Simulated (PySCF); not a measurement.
Gas-phase reaction: 2 BF3 + N2 + 6 Cl = 2 BCl3 + 2 NF3

Computed with PySCF and rigid-rotor harmonic-oscillator thermochemistry at 1 bar. Table values come from the NASA 1993 polynomials. After a fit of one offset per element over all species, the range-separated, M06-2X, PBE0/def2-QZVP and CCSD(T)/def2-TZVPP enthalpies, where run, lie to one side of the table for NF3 (-20 kJ/mol): a fault of the table's entry, another state or a shared error of the levels is possible; this was not checked at source. † marks an energy on the PBE0/def2-TZVP geometry and frequencies. CCSD(T) freezes the core. Open shells (unrestricted): Cl (multiplicity 2); the rest are closed-shell singlets. Spin-orbit splitting is ignored; it lowers the true energy and changes the entropy of Cl. CCSD(T) isn't extrapolated to the basis-set limit.

CCSD(T)/def2-TZVPP† gives ΔH°(298 K) = 516.4 kJ.

**Question.** What does PBE/def2-TZVP† give, and where does the table lie?

**Answer.** PBE/def2-TZVP†: 187.4 kJ. Table: 474.2 kJ.
